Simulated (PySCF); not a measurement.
Gas-phase reaction: SiF₄ + 2 SiHCl₃ = 2 SiCl₂F₂ + Si + 2 HCl

Energies from PySCF (xtb for GFN2), thermal terms from the rigid-rotor harmonic-oscillator model, ideal gas at 1 bar. † marks an energy on the PBE0/def2-TZVP geometry and frequencies; other levels use their own. CCSD(T) freezes the core. 6-31G* has spherical d functions here. Open shells (unrestricted): Si (multiplicity 3); the rest are closed-shell singlets. GFN2 has no spin-polarisation term. Spin-orbit splitting is ignored; it lowers the true energy and changes the entropy of Si. B3LYP is the form with VWN-RPA correlation. CCSD(T) isn't extrapolated to the basis-set limit.

```csv
level,"ΔH°(298 K), kJ"
B3LYP/6-31G*,559
B3LYP/def2-TZVP†,?
BLYP/def2-TZVP†,555
CCSD(T)/def2-TZVPP†,572
GFN2-xTB,?
HF/6-31G*,?
HF/def2-TZVP†,?
PBE/def2-TZVP†,585
PBE0/def2-QZVP†,590
PBE0/def2-TZVP,595
r2SCAN/def2-TZVP†,609
```

Task: Complete the blanks.

Result: 
- B3LYP/def2-TZVP†, ΔH°(298 K), kJ: 575
- GFN2-xTB, ΔH°(298 K), kJ: 733
- HF/6-31G*, ΔH°(298 K), kJ: 492
- HF/def2-TZVP†, ΔH°(298 K), kJ: 505
